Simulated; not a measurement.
# 2H-HfCl2 bilayer (2H stacking) in a perpendicular field, part 2 of 3

What dipole does a perpendicular field induce in the 2H-HfCl2 bilayer (2H stacking), and does the gap follow? A positive field points along +c.

Plane-wave DFT, PBE-D3(BJ), built-in PAW (the session's first sound run).

So far. Step 2 (Relaxing the slab): The lattice constant a goes from 3.561 to 3.316 Å.

### 3. Single point, field 0, start network

A sawtooth potential applies the field, turning back in the middle of the vacuum. With the dipole correction the typed value is the field outside the slab. The induced dipole is small, so the SCF threshold is tight.

The cell differs from the one that the last finished run ended in (c 51.217 → 27.997 Å).

input.yaml

```yaml
crystal:
  lattice:
    - [3.3164561911, 0.0, 0.0]
    - [-1.6582280955, 2.872135312, 0.0]
    - [0.0, 0.0, 27.9967940724]
  atoms:
    - { symbol: Cl, position: [0.3333333333, 0.6666666667, 0.3214653784] }
    - { symbol: Hf, position: [0.0, 0.0, 0.3834517175] }
    - { symbol: Cl, position: [0.3333333333, 0.6666666667, 0.4452672853] }
    - { symbol: Cl, position: [0.0, 0.0, 0.5547327147] }
    - { symbol: Hf, position: [0.3333333333, 0.6666666667, 0.6165482825] }
    - { symbol: Cl, position: [0.0, 0.0, 0.6785346216] }
kpoints:
  mp_grid: { grid: [18, 18, 1] }
  band_path:
    path: [[0, 0, 0], [0.5, 0, 0], [0.33333333, 0.33333333, 0], [0, 0, 0]]
    npoints: 16
hamiltonian:
  xc: pbe
  dispersion: d3bj
scf:
  occupations: { method: fermi_dirac, width: 0.05 }
  convergence: { dr2_threshold: 1.0e-10 }
efield:
  axis: 3
  dipole_correction: true
  ramp_position: 0.97
  ramp_width: 0.06
  amplitude: 0
output:
  dos: { projected: true, e_range: [-6, 5] }
  bader: true
  write_potential: true
  write_density: true
  volumetric_format: npy
  elf: true
```

Started as:

```bash
$ dft run input.yaml --threads 4 --pin off --max-ram 6144MiB --backend cpu --events-out ev --progress --plain --runs-dir out
```

Numbers of over 12 decimals in the logs are rounded to 6 here.

What it wrote:

```text
[...]
Crystal: 6 atoms, lattice volume = 266.678 Å³
Basis set: ecut = 420 eV, 5277 PW (Γ)
Bands: 48, of which v1, the nominal top of the filled ones, is band 40 counted from 1 (39 counted from 0)
Symmetry: 6 space group operations
k-points: 37 of 324 (time reversal used)
[...]
SCF iter   1: F=—  HF=-35771.294428 eV  |F-HF|=—  |Δ(HF+E_count)|=         —  Δρ=3.39e-3  dr2=3.42e-2  ethr=1.77e-3  p=0.000 e·Å  D=1.79e-13 V/Å  ΔV_dip=-0.00 eV  dr2_dipole=3.72e-9  V_vac-E_F(+/−)=3.59/3.59 eV  ⟨swp⟩=8.3  Hψ=7349  notcnv=0
efield: sawtooth ramp at fractional position 0.9700 (set: `efield.ramp_position`, or a place that a band, a saddle search or an elastic batch's reference lends), width 0.0600; the density the first Hamiltonian is built on has a dipole p = 0.000 e·Å; the dipole correction subtracts the counter field D = 1.79e-13 V/Å, which shifts the + side's vacuum level by -0.00 eV against the − side's; the planar-averaged density in the ramp window peaks in size at 1.4e-5 e/Å³
[...]
SCF iter   2: F=—  HF=-35771.291684 eV  |F-HF|=—  |Δ(HF+E_count)|=   2.74e-3  Δρ=1.66e-3  dr2=7.51e-3  ethr=4.27e-5  p=0.000 e·Å  D=1.14e-5 V/Å  ΔV_dip=-0.00 eV  dr2_dipole=7.04e-9  V_vac-E_F(+/−)=3.40/3.40 eV  ⟨swp⟩=2.1  Hψ=3645  notcnv=0  defer=65
[...]
SCF iter  10: F=-35771.292212 eV  HF=-35771.292212 eV  |F-HF|=8.73e-11  |Δ(HF+E_count)|=  3.78e-10  Δρ=1.36e-7  dr2=4.79e-11  ethr=1.00e-12  p=0.000 e·Å  D=4.86e-8 V/Å  ΔV_dip=-0.00 eV  dr2_dipole=8.48e-14  V_vac-E_F(+/−)=3.29/3.29 eV  ⟨swp⟩=9.6  Hψ=6639  notcnv=0
SCF 1 converged in 10 iterations: F = -35771.292212 eV  dr2 = 4.79e-11
[...]
NSCF: frozen V_eff on 49 k-points
efield: sawtooth ramp at fractional position 0.9700 (kept from the solve that this one continues, or follows in the run), width 0.0600; the density the first Hamiltonian is built on has a dipole p = 0.000 e·Å; the dipole correction subtracts the counter field D = 4.86e-8 V/Å, which shifts the + side's vacuum level by -0.00 eV against the − side's; the planar-averaged density in the ramp window peaks in size at 4.1e-8 e/Å³
WARN: The output density's exchange-correlation potential varies sharply where the density is thin. Do not read a vacuum level from v_tot or v_xc, or from such a field of the output density. On a cell that repeats whose density bears no net charge and no dipole along the vacuum's axis use v_es (v_loc + v_h of the components); under efield.dipole_correction with no amplitude use v_es + v_field, which holds any externa [...]
SCF converged after 10 iterations
Free energy (F): -35771.292212 eV
[...]
Internal energy: -35771.292202 eV  (E = F + TS)
E sigma→0 (E₀):  -35771.292207 eV
Entropy (-TS):   -0.000011 eV (-0.002 meV/atom)
Fermi energy:    4.069554 eV
Dipole field:    D = -0.000000 V/Å  (p = -0.000000 e·Å, saw-weighted, corrected)
Work function:   Φ+ = 3.2936 eV   Φ− = 3.2936 eV
Levels:          The Fermi level and band energies are counted from a zero that moves with the ramp; work functions are not
[...]
--- Band table (eV; the first three rows and the last of 37) ---
  k-point 0: bands = [... 36 lower, -0.7252, -0.7252, 2.6389, 2.9475, 5.0018, 5.0018, 5.0415, 5.0415, ... 4 higher]
  k-point 1: bands = [... 36 lower, -0.7975, -0.7653, 2.6648, 2.9431, 4.9435, 4.9589, 5.0478, 5.0888, ... 4 higher]
  k-point 2: bands = [... 36 lower, -0.9071, -0.8773, 2.7240, 2.9143, 4.7765, 4.8482, 5.1904, 5.2345, ... 4 higher]
  k-point 36: bands = [... 36 lower, -1.9459, -1.9459, 3.6332, 3.6800, 5.8531, 6.2325, 6.3198, 6.3198, ... 4 higher]
--- Bader charges: 6 sites ---
  site symbol  charge [e]  shift [e]
     0     Cl     -0.6910     0.0001
     1     Hf      1.3826     0.0002
     2     Cl     -0.6917     0.0001
     3     Cl     -0.6917     0.0001
     4     Hf      1.3827     0.0002
     5     Cl     -0.6910     0.0001
  estimated error of the sums over rays = 7.3e-4 e
```

Run time: 28 s. Hardware: 4 threads of Arm Neoverse V1, shared host; peak memory 0.9 GiB; 1.9 min of CPU time.

This step gave:

- dipole along the normal: -4.28e-7 e·Å
- gap along the path: 0.8435 eV
- smallest direct gap along the path: 1.726 eV
- ionisation energy, upper face: 3.683 eV
- electron affinity, upper face: 2.840 eV
- gap, the smaller of path and mesh: 0.8435 eV

Running mean over a fixed 2.8 Å (it still follows the layers) of the planar mean; the ramp of the sawtooth is left out. Electron's electrostatic potential energy less the Fermi level against z:

| z (Å) | electron's electrostatic potential energy less the Fermi level (eV) |
| --- | --- |
| 4 | 3.29 |
| 5 | 3.29 |
| 6 | 3.27 |
| 7 | 2.66 |
| 8 | -1.46 |
| 9 | -5.47 |
| 10 | -9.87 |
| 11 | -9.50 |
| 12 | -8.12 |
| 13 | -3.27 |
| 14 | -1.30 |
| 15 | -3.28 |
| 16 | -8.14 |
| 17 | -9.49 |
| 18 | -9.86 |
| 19 | -5.46 |
| 20 | -1.45 |
| 21 | 2.67 |
| 22 | 3.27 |
| 23 | 3.29 |
| 24 | 3.29 |

The density of states has structure finer than the step of the table below, so its rows give means over 0.2 eV, whole bins alone (the curve runs from -6 to 1.69 eV). Peaks (eV: height): -5.94: 15.9, -5.86: 14.4, -5.09: 10.5, -1.31: 14.2, 0.75: 5.33.

Density of states against energy, zero at the Fermi level of the run, which the smearing sets inside the gap; means over each step:

energy (eV), density of states (states/eV a cell) and a bar:
```
     -5.8       11.2 ##############################
     -5.6        7.7 #####################
     -5.4        7.2 ###################
     -5.2        9.5 #########################
     -5.0        4.0 ###########
     -4.8        0.6 ##
     -4.6        0.0 
     -4.4        0.0 
     -4.2        0.0 
     -4.0        0.0 
     -3.8        0.0 
     -3.6        0.0 
     -3.4        0.0 
     -3.2        0.0 
     -3.0        0.0 
     -2.8        0.0 
     -2.6        0.0 
     -2.4        0.0 
     -2.2        0.0 
     -2.0        0.0 
     -1.8        1.0 ###
     -1.6        4.0 ###########
     -1.4        7.5 ####################
     -1.2        4.4 ############
     -1.0        1.4 ####
     -0.8        1.0 ###
     -0.6        0.8 ##
     -0.4        0.2 
     -0.2        0.0 
      0.0        0.0 
      0.2        0.0 
      0.4        0.2 #
      0.6        2.0 #####
      0.8        3.4 #########
      1.0        2.4 ######
      1.2        2.4 ######
      1.4        2.3 ######
```

Projected DOS per atom over height of the atomic layer and energy from the Fermi level. Layers: Cl Hf Cl Cl Hf Cl from below.

Values in states/eV, 22 rows by 6 columns, each cell a mean:
```
0.10 0.97 0.09 0.09 0.97 0.10
0.10 0.92 0.09 0.09 0.92 0.10
0.14 1.06 0.13 0.13 1.06 0.14
0.06 0.44 0.06 0.06 0.44 0.06
0.00 0.00 0.00 0.00 0.00 0.00
0.00 0.00 0.00 0.00 0.00 0.00
0.01 0.27 0.01 0.01 0.27 0.01
0.03 0.55 0.03 0.03 0.55 0.03
0.18 2.39 0.18 0.18 2.39 0.18
0.11 1.52 0.11 0.11 1.52 0.11
0.00 0.04 0.00 0.00 0.04 0.00
0.00 0.00 0.00 0.00 0.00 0.00
0.00 0.00 0.00 0.00 0.00 0.00
0.00 0.00 0.00 0.00 0.00 0.00
0.00 0.00 0.00 0.00 0.00 0.00
0.00 0.00 0.00 0.00 0.00 0.00
0.00 0.00 0.00 0.00 0.00 0.00
0.00 0.00 0.00 0.00 0.00 0.00
0.17 0.03 0.12 0.12 0.03 0.17
1.75 0.32 1.63 1.63 0.32 1.75
1.66 0.26 1.73 1.73 0.26 1.66
2.46 0.51 2.69 2.69 0.51 2.46
```
Columns: height of the atomic layer (Å) from 9 to 19.0 (not evenly spaced); rows upwards: energy from the Fermi level (eV) from -5.96 to 1.69.

The electronic bands at the labelled points (eV, zero at the Fermi level of the run, which the smearing sets inside the gap):

| point | band 37 | band 38 | band 39 | band 40 | band 41 | band 42 | band 43 | band 44 |
| --- | --- | --- | --- | --- | --- | --- | --- | --- |
| Γ | -4.79 | -4.79 | -1.43 | -1.12 | 0.93 | 0.93 | 0.97 | 0.97 |
| halfway | -5.14 | -5.08 | -1.48 | -1.42 | 0.79 | 1.05 | 1.84 | 1.95 |
| M | -5.25 | -5.18 | -1.81 | -1.69 | 1.95 | 2.19 | 2.31 | 2.62 |
| halfway | -5.96 | -5.87 | -1.20 | -1.11 | 2.11 | 2.31 | 2.41 | 2.46 |
| K | -6.02 | -6.02 | -0.44 | -0.39 | 1.78 | 2.16 | 2.25 | 2.25 |
| halfway | -5.42 | -5.36 | -1.34 | -1.29 | 0.57 | 0.86 | 2.17 | 2.41 |
| Γ | -4.79 | -4.79 | -1.43 | -1.12 | 0.93 | 0.93 | 0.97 | 0.97 |

Valence density in the ca plane at fractional y = 0.667, with atoms of Cl and Hf within 0.2 Å of it. It is the smooth field of the valence electrons, not physical close to the nuclei.

Values in e/Å³, 5 rows by 16 columns, each cell a mean:
```
 0  0  0  0  0  0  0  0  0  1  0  0  0  0  0  0
 0  0  0  0  0  0  0  0  0  0  0  0  0  0  0  1
 0  0  0  0  0  0  1  1  0  0  1  1  0  0  1 11
 0  0  0  0  0  0  1  1  0  0  1  1  0  0  1 19
 0  0  0  0  0  0  0  1  0  0  1  0  0  0  0  2
```
Columns run along c (16.0 Å, from fractional 0.07 to 0.64 of the cell), rows up along a (3.3 Å). Atoms in or near the plane, at fractional coordinates: Cl at (0.32, 0.33), Cl at (0.45, 0.33), Hf at (0.62, 0.33).

ELF in the ca plane at fractional y = 0.667, with atoms of Cl and Hf within 0.2 Å of it. It is the smooth field of the valence electrons, not physical close to the nuclei.

Values, 5 rows by 16 columns, each cell a mean:
```
0.00 0.00 0.00 0.00 0.00 0.01 0.09 0.17 0.19 0.21 0.16 0.09 0.20 0.75 0.54 0.25
0.00 0.00 0.00 0.00 0.00 0.08 0.45 0.57 0.19 0.19 0.55 0.42 0.12 0.63 0.39 0.26
0.00 0.00 0.00 0.00 0.01 0.32 0.84 0.75 0.41 0.36 0.75 0.83 0.12 0.15 0.26 0.76
0.00 0.00 0.00 0.00 0.02 0.36 0.85 0.62 0.45 0.40 0.63 0.84 0.16 0.08 0.32 0.82
0.00 0.00 0.00 0.00 0.01 0.17 0.68 0.78 0.26 0.24 0.76 0.66 0.09 0.45 0.28 0.42
```
Columns run along c (16.0 Å, from fractional 0.07 to 0.64 of the cell), rows up along a (3.3 Å). Atoms in or near the plane, at fractional coordinates: Cl at (0.32, 0.33), Cl at (0.45, 0.33), Hf at (0.62, 0.33).

Electrostatic potential energy in the ca plane at fractional y = 0.667, with atoms of Cl and Hf within 0.2 Å of it. With pseudopotentials it is smooth inside the atoms' cores, unlike the true potential.

Ten even steps from '0' (-43 eV) to '9' (7 eV), each cell a mean:
```
99999999999999999999998766789999999998888888
99999999999999999999998766789999999988889989
99999999999999999999988777788999999998888877
99999999999999999986578888886568999999987534
99999999999999999840037888862015999999985111
99999999999999999710006899840003899999973111
99999999999999999720017899850004899999974111
99999999999999999963258888874247999999986312
99999999999999999998888877888889999999888766
```
Columns run along c (16.0 Å, from fractional 0.07 to 0.64 of the cell; values clipped at the 3rd and 97th percentile), rows up along a (3.3 Å). Atoms in or near the plane, at fractional coordinates: Cl at (0.32, 0.33), Cl at (0.45, 0.33), Hf at (0.62, 0.33).

The gap is 0.84 eV, with the valence edge 3.68 eV and the conduction edge 2.84 eV under the upper vacuum level. Spin-orbit coupling, left out in this run, matters for the bands of elements this heavy.

### 4. Atoms held, field 0.1 V/Å

Changes to input.yaml since step 3:

```diff
@@ -26,8 +26,6 @@
   dipole_correction: true
-  ramp_position: 0.97
-  ramp_width: 0.06
-  amplitude: 0
+  ramp_position: 0.9543
+  ramp_width: 0.0914
+  amplitude: 0.1
 output:
-  dos: { projected: true, e_range: [-6, 5] }
-  bader: true
   write_potential: true
@@ -35,2 +33 @@
   volumetric_format: npy
-  elf: true
```

What it wrote:

```text
[...]
Crystal: 6 atoms, lattice volume = 266.678 Å³
Basis set: ecut = 420 eV, 5277 PW (Γ)
Bands: 48, of which v1, the nominal top of the filled ones, is band 40 counted from 1 (39 counted from 0)
Symmetry: 6 space group operations
k-points: 37 of 324 (time reversal used)
[...]
k-point 0: bands = [... 36 lower, -0.6547, -0.6547, 2.6179, 2.9677, 4.9375, 4.9375, 5.1050, 5.1050, ... 4 higher]
  k-point 1: bands = [... 36 lower, -0.7417, -0.6946, 2.6419, 2.9652, 4.8687, 4.9840, 5.0326, 5.1518, ... 4 higher]
  k-point 2: bands = [... 36 lower, -0.9193, -0.8034, 2.6933, 2.9442, 4.7218, 4.9016, 5.1278, 5.2963, ... 4 higher]
  k-point 36: bands = [... 36 lower, -2.0100, -1.8735, 3.5717, 3.7406, 5.8361, 6.2388, 6.2485, 6.3987, ... 4 higher]
[key lines of the parts left out:]
SCF converged after 13 iterations
Free energy (F): -35771.294798 eV
Fermi energy:    4.079284 eV
Dipole field:    D = 0.035092 V/Å  (p = 0.051717 e·Å, saw-weighted, corrected)
```

The job ended after 24 s (4 threads; peak memory 0.85 GiB; 93 s of CPU time).

The dipole is 0.0517 e·Å, and the gap 0.759 eV.

### 5. Atoms held, field -0.1 V/Å

Changes to input.yaml since step 4:

```diff
@@ -28,3 +28,3 @@
   ramp_width: 0.0914
-  amplitude: 0.1
+  amplitude: -0.1
 output:
```

What it wrote:

```text
[...]
Crystal: 6 atoms, lattice volume = 266.678 Å³
Basis set: ecut = 420 eV, 5277 PW (Γ)
Bands: 48, of which v1, the nominal top of the filled ones, is band 40 counted from 1 (39 counted from 0)
Symmetry: 6 space group operations
k-points: 37 of 324 (time reversal used)
[...]
k-point 0: bands = [... 36 lower, -0.6547, -0.6547, 2.6179, 2.9677, 4.9375, 4.9375, 5.1050, 5.1050, ... 4 higher]
  k-point 1: bands = [... 36 lower, -0.7417, -0.6946, 2.6419, 2.9652, 4.8687, 4.9840, 5.0326, 5.1518, ... 4 higher]
  k-point 2: bands = [... 36 lower, -0.9193, -0.8034, 2.6933, 2.9442, 4.7218, 4.9016, 5.1278, 5.2963, ... 4 higher]
  k-point 36: bands = [... 36 lower, -2.0100, -1.8735, 3.5717, 3.7406, 5.8361, 6.2388, 6.2485, 6.3987, ... 4 higher]
[key lines of the parts left out:]
SCF converged after 13 iterations
Free energy (F): -35771.294798 eV
Fermi energy:    4.079284 eV
Dipole field:    D = -0.035092 V/Å  (p = -0.051717 e·Å, saw-weighted, corrected)
```

Run time: 24 s. Hardware: 4 threads; peak memory 0.86 GiB.

The dipole is -0.0517 e·Å, and the gap 0.759 eV.

### 6. Single point, field 0.2 V/Å

Changes to input.yaml since step 5:

```diff
@@ -28,3 +28,3 @@
   ramp_width: 0.0914
-  amplitude: -0.1
+  amplitude: 0.2
 output:
```

What it wrote:

```text
[...]
Crystal: 6 atoms, lattice volume = 266.678 Å³
Basis set: ecut = 420 eV, 5277 PW (Γ)
Bands: 48, of which v1, the nominal top of the filled ones, is band 40 counted from 1 (39 counted from 0)
Symmetry: 6 space group operations
k-points: 37 of 324 (time reversal used)
[...]
k-point 0: bands = [... 36 lower, -0.5697, -0.5697, 2.5663, 3.0165, 4.8571, 4.8571, 5.1830, 5.1830, ... 4 higher]
  k-point 1: bands = [... 36 lower, -0.6581, -0.6087, 2.5874, 3.0169, 4.7867, 4.9037, 5.1114, 5.2297, ... 4 higher]
  k-point 2: bands = [... 36 lower, -0.8597, -0.7124, 2.6289, 3.0058, 4.6417, 4.9776, 5.0476, 5.3740, ... 4 higher]
  k-point 36: bands = [... 36 lower, -2.0574, -1.7974, 3.4918, 3.8178, 5.7920, 6.1575, 6.2895, 6.4499, ... 4 higher]
[key lines of the parts left out:]
SCF converged after 13 iterations
Free energy (F): -35771.302560 eV
Fermi energy:    4.087000 eV
Dipole field:    D = 0.070270 V/Å  (p = 0.103561 e·Å, saw-weighted, corrected)
```

It took 24 s on 4 threads; peak memory 0.86 GiB.

The dipole is 0.104 e·Å, and the gap 0.624 eV.

### 7. Single point, field -0.2 V/Å

Changes to input.yaml since step 6:

```diff
@@ -28,3 +28,3 @@
   ramp_width: 0.0914
-  amplitude: 0.2
+  amplitude: -0.2
 output:
```

What it wrote:

```text
[...]
Crystal: 6 atoms, lattice volume = 266.678 Å³
Basis set: ecut = 420 eV, 5277 PW (Γ)
Bands: 48, of which v1, the nominal top of the filled ones, is band 40 counted from 1 (39 counted from 0)
Symmetry: 6 space group operations
k-points: 37 of 324 (time reversal used)
[...]
k-point 0: bands = [... 36 lower, -0.5697, -0.5697, 2.5663, 3.0165, 4.8571, 4.8571, 5.1830, 5.1830, ... 4 higher]
  k-point 1: bands = [... 36 lower, -0.6581, -0.6087, 2.5874, 3.0169, 4.7867, 4.9037, 5.1114, 5.2297, ... 4 higher]
  k-point 2: bands = [... 36 lower, -0.8597, -0.7124, 2.6289, 3.0058, 4.6417, 4.9776, 5.0476, 5.3740, ... 4 higher]
  k-point 36: bands = [... 36 lower, -2.0574, -1.7974, 3.4918, 3.8178, 5.7920, 6.1575, 6.2895, 6.4499, ... 4 higher]
[key lines of the parts left out:]
SCF converged after 13 iterations
Free energy (F): -35771.302560 eV
Fermi energy:    4.087000 eV
Dipole field:    D = -0.070270 V/Å  (p = -0.103561 e·Å, saw-weighted, corrected)
```

The job ended after 25 s (4 threads; peak memory 0.86 GiB).

The dipole is -0.104 e·Å, and the gap 0.624 eV.

### 8. Atoms held, field 0.35 V/Å

Changes to input.yaml since step 7:

```diff
@@ -26,6 +26,8 @@
   dipole_correction: true
-  ramp_position: 0.9543
-  ramp_width: 0.0914
-  amplitude: -0.2
+  ramp_position: 0.9334
+  ramp_width: 0.1333
+  amplitude: 0.35
 output:
+  dos: { projected: true, e_range: [-6, 5] }
+  bader: true
   write_potential: true
@@ -33 +35,2 @@
   volumetric_format: npy
+  elf: true
```

What it wrote:

```text
[...]
Crystal: 6 atoms, lattice volume = 266.678 Å³
Basis set: ecut = 420 eV, 5277 PW (Γ)
Bands: 48, of which v1, the nominal top of the filled ones, is band 40 counted from 1 (39 counted from 0)
Symmetry: 6 space group operations
k-points: 37 of 324 (time reversal used)
[...]
k-point 36: bands = [... 36 lower, -2.0694, -1.6862, 3.3763, 3.9245, 5.7036, 6.0415, 6.3505, 6.3684, ... 4 higher]
--- Bader charges: 6 sites ---
  site symbol  charge [e]  shift [e]
     0     Cl     -0.7031     0.0001
     1     Hf      1.3821     0.0002
     2     Cl     -0.6834     0.0001
     3     Cl     -0.7000     0.0001
     4     Hf      1.3835     0.0002
     5     Cl     -0.6790     0.0001
  estimated error of the sums over rays = 7.0e-4 e
[key lines of the parts left out:]
SCF converged after 13 iterations
Free energy (F): -35771.323977 eV
Fermi energy:    4.085890 eV
Dipole field:    D = 0.123745 V/Å  (p = 0.182370 e·Å, saw-weighted, corrected)
```

Wall time 32 s (4 threads); peak memory 0.88 GiB; 2.1 min of CPU time.

The dipole is 0.182 e·Å, and the gap 0.412 eV.

(Part 2 of 3 ends here.)

[Logs are printed without paths, hosts, clocks, repeated set-up lines and the standing remarks that a program may print on its own settings, such as how far it seeks lower states.]

[Hosts, paths, dates, database ids (printed as entryN), source tags and the programs' standing remarks are cut or masked in the printed files.]

[Maps of the electrostatic potential energy from the program leave out the sawtooth potential of an applied field or a dipole correction, so their vacuum need not be flat; planar profiles and work functions include it.]

[The density of states shown here was stored with 400 of the rows of the run's finer table, so its peaks can read low, often by over a quarter, or be missed, and its means over a window can be off by a tenth or more.]
